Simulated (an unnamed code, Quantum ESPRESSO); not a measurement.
**One structure in several programs: Y3PbC (P1, 5 atoms in the cell)**

Self-consistent single point.

```yaml
crystal:
  lattice:
    - [4.90953, 0.00000, 0.00000]
    - [0.00000, 4.90953, 0.00000]
    - [0.00000, 0.00000, 4.90953]
  atoms:
    - { symbol: Y, position: [0.49176, 0.99014, 0.50604] }
    - { symbol: Y, position: [0.00064, 0.49111, 0.49220] }
    - { symbol: Y, position: [0.50559, 0.50635, 0.99888] }
    - { symbol: Pb, position: [0.99568, 0.00249, 0.00444] }
    - { symbol: C, position: [0.50633, 0.50992, 0.49844] }
```

Shared settings, as the unnamed code writes them: kpoints.mp_grid.grid = 5 5 5; scf.occupations.method = gaussian; scf.occupations.width = 0.05 eV. Potentials and cutoffs stand in the table.

| code | model | pressure (GPa) | largest force (eV/Å) | cutoff |
|---|---|---|---|---|
| Quantum ESPRESSO | PBEsol, GBRV 1.5 ultrasoft (PBESOL) pseudopotentials | -2.32 | 0.702 | 40 Ry |
| unnamed code | PBEsol, PAW files made with PBE | -2.22 | 0.699 | default |

Size of the force on each atom (eV/Å): Sizes of forces hide their directions.

```json
[
 {"code": "Quantum ESPRESSO", "Y1": "0.702", "Y2": "0.278", "Y3": "0.313", "Pb4": "0.131", "C5": "0.552"},
 {"code": "unnamed code", "Y1": "0.699", "Y2": "0.278", "Y3": "0.313", "Pb4": "0.132", "C5": "0.550"}
]
```

On the unnamed code's run: spin-orbit coupling is off.

The spread over the programs that give each value: pressure within 0.10 GPa; largest force within 0.003 eV/Å.

The unnamed code's pressure is given at a fixed set of plane waves, as the other plane-wave codes print theirs; with its correction for the finite basis it is -2.19 GPa.

On the base mesh (4 4 4) the same programs gave: the unnamed code pressure -2.39 GPa; Quantum ESPRESSO pressure -2.49 GPa.

The starting cell comes from a database of computed structures (which also holds hypothetical and non-ambient phases and stackings), without a prior relaxation at this level. Its atoms were displaced at random from the sites of space group no. 221.

Left out of this page: CP2K (on another mesh).

Keys are those of the unnamed code.
